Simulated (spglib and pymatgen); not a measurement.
Film: GdAg2, I4/mmm (No. 139), a = b = 3.7398 Å, c = 9.3391 Å, α = β = γ = 90.00°.

Substrate: Ge, Fd-3m, origin choice 1 (No. 227), a = b = c = 5.6749 Å, α = β = γ = 90.00°; face (001).

Find a small coincidence cell for low-index faces of GdAg2 on Ge (001), and its misfit.

Several could match; the one computed here: lattice matching after Zur and McGill, cells up to 250 Å², about 3 % in length and 1 % in angle, strain as put on the film; geometry alone, chemistry at the interface ignored.

| film face | film meshes | substrate meshes | area (Å²) | side 1 (Å) | side 2 (Å) | angle (°) | strain 1 (%) | strain 2 (%) |
|---|---|---|---|---|---|---|---|---|
| (001) | 9 | 8 | 128.8 | 11.35 | 11.35 | 90.0 | +1.2 | +1.2 |
| (100) | none | – | – | – | – | – | – | – |
| (110) | none | – | – | – | – | – | – | – |
| (101) | none | – | – | – | – | – | – | – |

Ge: Structure: Materials Project mp-32, relaxed with DFT.

The structure is the DFT-relaxed one (GGA, GGA+U or r2SCAN) of Materials Project entry mp-19783. Analysis: spglib and pymatgen, 0.01 Å.
